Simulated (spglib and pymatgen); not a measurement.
```
TbLu
1.0
    3.58602     0.00000     0.00000
   -1.79301     3.10558     0.00000
    0.00000     0.00000     5.53229
Tb Lu
1 1
Direct
  0.00000   0.00000   0.50000
  0.33333   0.66667   0.00000
```

Q: Compute the reciprocal basis b1, b2, b3 (a_i·b_j = 2π δ_ij).

A: rows in 1/Å:
```
1.7521  1.0116  0.0000
0.0000  2.0232  0.0000
0.0000  0.0000  1.1357
```

Zone volume 4.026 Å⁻³.

Q: How many irreducible k-points remain of a Γ-centred 7×7×4 mesh, with time reversal?

A: 24 of 196.

Coordinates from mp-1217467 of the Materials Project (computed, not measured). Analysis: spglib and pymatgen, 0.01 Å.
